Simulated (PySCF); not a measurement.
Gas-phase reaction: 2 GeCl2 + 3 GeH3F = 4 GeHCl + GeHF3 + 2 H2

Energies from PySCF, thermal terms from the rigid-rotor harmonic-oscillator model, ideal gas at 1 bar. † marks an energy on the PBE0/def2-TZVP geometry and frequencies. CCSD(T) freezes the core. All species are closed-shell singlets. Ge: all electrons, no relativistic terms. GeHCl, GeHF3: computed as isolated molecules; such fragments, hydroxides, amides, oligomers or adducts are transient or little studied in the gas. CCSD(T) isn't extrapolated to the basis-set limit.

ωB97X-V/def2-TZVP† gives ΔH°(298 K) = 358 kJ.

Question: What do ωB97M-V/def2-TZVP†, CCSD(T)/def2-SVP†, PBE0/def2-QZVP† give?

Answer: ωB97M-V/def2-TZVP†: 329 kJ; CCSD(T)/def2-SVP†: 345 kJ; PBE0/def2-QZVP†: 354 kJ. For scale, ΔH°(298 K) is 358 kJ at this level, 329 kJ at ωB97M-V/def2-TZVP†, and runs from 241 to 404 kJ over the 20 levels computed.
